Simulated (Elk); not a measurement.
Elk 10.2.4, DFT, PBE, spin-polarised, all-electron FP-LAPW, Elk's shipped species files: a generated cell (prototype structure at a guessed volume, not a measured phase) of GdAg (space group P1 as run), 2 atoms, spin-polarised from a ferromagnetic start. Basis and mesh were picked for this test and aren't claimed converged.

```json
{
 "cell": "3.77, 3.77, 3.77 Å; 90, 90, 90°",
 "task": "ground state",
 "xctype": "20",
 "spinpol": "true",
 "reducebf": "0.5",
 "swidth": "0.004 Hartree",
 "k mesh (ngridk)": "6×6×6",
 "maxscl": "100",
 "rgkmax": "7 (default)",
 "empty states an atom (nempty)": "4 (default)",
 "epspot (Hartree)": "1e-06 (default)",
 "epsengy (Hartree)": "0.0001 (default)",
 "k-points after symmetry (for each spin)": "216",
 "largest_matrix_size": "157",
 "valence_states": "54"
}
```

Settings of this run: mixtype = 0, beta0 = 0.1, tefvit = false; 4 threads, 1 BLAS thread.

```tsv
loop	total energy (Hartree)	RMS change in potential
1	-16636.5242023	-
2	-16581.3844731	1.407315957
3	-16590.8726378	1.247787143
4	-16601.7451838	1.105457606
5	-16603.3063251	0.9937951137
6	-16603.2426895	0.8947626030
7	-16603.2789882	0.8051629113
8	-16602.9559724	0.7247630253
9	-16602.6460329	0.6522867721
10	-16602.2702425	0.5870989408
11	-16601.9183056	0.5283991520
12	-16601.5774799	0.4755768844
13	-16601.2712083	0.4280309459
14	-16601.0000826	0.3852459164
…	…	…
51	-16598.1195863	0.7799982187E-02
52	-16598.1119396	0.7018994483E-02
53	-16598.1050522	0.6316351051E-02
54	-16598.0988579	0.5684151622E-02
55	-16598.0932820	0.5115316107E-02
56	-16598.0882643	0.4603472492E-02
57	-16598.0837462	0.4142898497E-02
58	-16598.0796792	0.3728446070E-02
…	…	…
93	-16598.0435612	0.9337707247E-04
94	-16598.0434622	0.8404127240E-04
95	-16598.0433754	0.7563870321E-04
96	-16598.0432969	0.6807579485E-04
97	-16598.0432253	0.6126931749E-04
98	-16598.0431598	0.5514346150E-04
99	-16598.0431033	0.4962964074E-04
100	-16598.0430494	-
```

The run ended without self-consistency in 100 loops.

Q: What should be changed so that self-consistency is reached?

A: Several could match; the one computed here: mixtype = 1, beta0 = 0.05 (default) (54 self-consistent loops), all else kept. The other changes of this size gave: mixtype = 1, beta0 = 0.01 (81). With more settings changed, the fewest of all runs of this system: mixtype = 3 (default), beta0 = not set, mixsdb = 5 (default), broydpm = [0.4, 0.5] (25). Counts are of single runs.
